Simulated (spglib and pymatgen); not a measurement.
Consider the following.

```
CELL_PARAMETERS angstrom
      5.71856     0.00000     0.00000
     -2.85928     4.95242     0.00000
      0.00000     0.00000     7.90967
ATOMIC_POSITIONS crystal
  Rb 0.00000 0.00000 0.50000
  Fe 0.00000 0.00000 0.00000
  Mo 0.66667 0.33333 0.21970
  Mo 0.33333 0.66667 0.78030
  O  0.33333 0.66667 0.55890
  O  0.66667 0.33333 0.44110
  O  0.67720 0.79000 0.84920
  O  0.32280 0.21000 0.15080
  O  0.79000 0.11280 0.15080
  O  0.21000 0.88720 0.84920
  O  0.11280 0.32280 0.84920
  O  0.88720 0.67720 0.15080
```

Reduce this cell to its standard setting and name the space group.

Trigonal, point group -3, Pearson symbol hP12; the primitive cell holds 12 atoms. Sites, in one of the equivalent choices of origin:

Space group P-3 (No. 147); a = b = 5.719 Å, c = 7.910 Å, α = β = 90.00°, γ = 120.00°

```
atom  site  symmetry       x       y       z
----  ----  --------  ------  ------  ------
Rb      1b      -3..  0.0000  0.0000  0.5000
Fe      1a      -3..  0.0000  0.0000  0.0000
Mo      2d       3..  0.6667  0.3333  0.2197
O       2d       3..  0.6667  0.3333  0.4411
O       6g         1  0.3228  0.2100  0.1508
```

Coordinates from mp-563010 of the Materials Project (computed, not measured). Analysis: spglib and pymatgen, 0.01 Å.
